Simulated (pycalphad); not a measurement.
CALPHAD calculation (pycalphad, COST 507 light-alloy database (1999)), 1 atm. These are 1990s assessments: newer ones move some temperatures and phases. Phase fractions are per mole of atoms.

Give the equilibrium state of Al-25.64Cr (wt.%) at 575 K.

AL11CR2, fraction 0.900, with 25.9 Cr wt.%; AL13CR2, fraction 0.100, with 22.9 Cr wt.%.

Give the equilibrium state of Al-25.64Cr (wt.%) at 1100 K.

AL11CR2, fraction 0.985, with 25.9 Cr wt.%; LIQUID, fraction 0.015, with 3.6 Cr wt.%.

Database names, with the compositions (at.%) that they take in these runs: AL11CR2: Al 85 Cr 15; AL13CR2: Al 87 Cr 13.
